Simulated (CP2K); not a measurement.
Input and output of a self-consistent single point for YN (Fm-3m, 2 atoms in the cell) (CP2K).

Method of the run: PBE, GPW, DZVP-MOLOPT-SR-GTH basis, GTH-PBE potentials (GTH_POTENTIALS) run with CP2K.

The change in words: lattice scaled by 0.98. Reference geometry:
```yaml
crystal:
  lattice:
    - [3.52379, 0.00000, 0.00000]
    - [1.76189, 3.05169, 0.00000]
    - [1.76189, 1.01723, 2.87716]
  atoms:
    - { symbol: Y, position: [0.00000, 0.00000, 0.00000] }
    - { symbol: N, position: [0.50000, 0.50000, 0.50000] }
```

Reference input (self-consistent single point, DFT PBE, GPW, DZVP-MOLOPT-SR-GTH basis, GTH-PBE potentials (GTH_POTENTIALS)): CUTOFF = 500 Ry; REL_CUTOFF = 50 Ry; SMEAR/METHOD = GAUSSIAN; SIGMA = 0.272 eV; KPOINTS/SCHEME = MONKHORST-PACK 6 6 6; GAMMA_CENTERED = T; XC_FUNCTIONAL = PBE; Y/BASIS_SET = DZVP-MOLOPT-SR-GTH-q11; Y/POTENTIAL = GTH-PBE-q11; N/BASIS_SET = DZVP-MOLOPT-SR-GTH-q5; N/POTENTIAL = GTH-PBE-q5; METHOD = GPW. This run's input differs from it in these lines:

```diff
@@ -64,4 +64,4 @@
     &CELL
-      ABC 3.52379000 3.52379030 3.52379055
-      ALPHA_BETA_GAMMA 59.99999880 60.00000515 60.00000278
+      ABC 3.45331400 3.45331430 3.45331397
+      ALPHA_BETA_GAMMA 59.99999878 59.99999974 60.00000289
       PERIODIC XYZ
@@ -70,3 +70,3 @@
       Y        0.00000000     0.00000000     0.00000000
-      N        3.52379000     2.03446150     1.43858150
+      N        3.45331400     1.99377200     1.40980950
     &END COORD
```

The program printed (abridged):

```
 SCF WAVEFUNCTION OPTIMIZATION

  Step     Update method      Time    Convergence         Total energy    Change
     1 NoMix/Diag. 0.30E+00      -     1.44823298       -48.7760533858 -4.88E+01
     2 Broy./Diag. 0.30E+00      -     0.28968823       -47.2842492941  1.49E+00
     3 Broy./Diag. 0.30E+00      -     0.13620982       -48.2456497950 -9.61E-01
     4 Broy./Diag. 0.30E+00      -     0.03898248       -48.4441931767 -1.99E-01
     5 Broy./Diag. 0.30E+00      -     0.03297752       -48.2922186327  1.52E-01
     6 Broy./Diag. 0.30E+00      -     0.00347027       -48.3838413588 -9.16E-02
   [... 2 lines left out ...]
     9 Broy./Diag. 0.30E+00      -     0.00013686       -48.3882444058  1.52E-03
    10 Broy./Diag. 0.30E+00      -     0.00001585       -48.3882142156  3.02E-05
    11 Broy./Diag. 0.30E+00      -     0.00001853       -48.3881921560  2.21E-05
    12 Broy./Diag. 0.30E+00      -     0.00000040       -48.3881781488  1.40E-05
  *** SCF run converged in    12 steps ***

  Overlap energy of the core charge distribution:               0.00000000000001
  Self energy of the core charge distribution:                -96.71055527056490
  Core Hamiltonian energy:                                     23.11323399587961
  Hartree energy:                                              32.90465524566835
  Exchange-correlation energy:                                 -7.69534070417416
  Smearing free energy correction:                             -0.00017141515571
  Fermi energy:                                                 0.36481394632072

  Total energy:                                               -48.38817814883635
  Total energy (extrapolated to sigma->0):                    -48.38809244125849

   [... lines left out ...]

 STRESS| Analytical stress tensor [bar]
 STRESS|                        x                   y                   z
 STRESS|      x        2.86382501939E+04   1.56242249036E+00   1.10505215311E+00
 STRESS|      y        1.56242249036E+00   2.86358463510E+04   8.98940550857E-01
 STRESS|      z        1.10505215311E+00   8.98940550857E-01   2.86343705119E+04
 STRESS| 1/3 Trace                                             2.86361556856E+04
```

The run converged in 12 iterations. Against the reference run the free energy drops by 11.5 meV/atom and the pressure goes from -6.43 to 2.86 GPa.

The starting cell comes from a database of computed structures (which also holds hypothetical and non-ambient phases and stackings), without a prior relaxation at this level. Its lattice was rescaled by a random factor within 2.5 % of one. For this run, on top of that: lattice scaled by 0.98. Values carry the incompleteness of an atom-centred basis.

Cost on one core of a shared machine: roughly 90 s.
